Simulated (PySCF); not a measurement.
A run for PySCF: R-BP86/6-31G* on CHF3 (SMILES FC(F)F), a point of a bond scan (R = 1.206 Å).

```python
from pyscf import gto, scf, dft, mp
from pyscf.data.elements import chemcore

mol = gto.M(
    atom='''
    F     1.00311023   -0.52406810   -0.05845877
    C     0.00642121    0.02741019    0.33826931
    F    -1.05857462   -0.68586080   -0.05315646
    F    -0.06256475    1.24010295   -0.22812539
    H     0.02704591    0.11545069    1.42477780
    ''',
    basis='6-31g*',
    cart=True,
    charge=0, spin=0, verbose=3, max_memory=1800)
mf = dft.RKS(mol, xc='b88,p86')
mf.conv_tol = 1e-8
mf.max_cycle = 100
mf.kernel()
if not mf.converged:
    mf = mf.newton().run(mf.mo_coeff, mf.mo_occ)
```

Output:

```
converged SCF energy = -338.201974706273
```

The run converged.

Cost: roughly 0.8 core-seconds.
